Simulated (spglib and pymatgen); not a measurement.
A powder of CsBr is cubic.

Simulated powder pattern, Fe Kα, λ = 1.93735 Å (kinematic, ideal powder, no thermal factors, no anomalous dispersion; the 18 strongest lines at most, above 1 %, up to 2θ = 90°):

```csv
2θ (°),I/Imax (%)
26.49,9.3
30.69,100
43.95,76
52.05,4.8
54.55,27
63.90,13
70.43,2.0
72.55,36
80.80,28
86.85,1.7
```

Q: Assign Miller indices and find the cell.

A: With 1/d² = (h² + k² + l²)/a², the values of sin²θ stand in the ratios 3 : 4 : 8 : 11 : 12 : 16 : 19 : 20 : 24 : 27. Centring F, a = 7.322 Å, b = 7.322 Å, c = 7.322 Å, α = 90.00°, β = 90.00°, γ = 90.00°. Lines: 26.49° (111), 30.69° (200), 43.95° (220), 52.05° (311), 54.55° (222), 63.90° (400), 70.43° (331), 72.55° (420), 80.80° (422), 86.85° (511)+(333). The structure behind the pattern has space group Fm-3m (No. 225); the lines alone need not fix it.

The structure is the DFT-relaxed one (GGA, GGA+U or r2SCAN) of Materials Project entry mp-571222. Analysis: spglib and pymatgen, 0.01 Å.
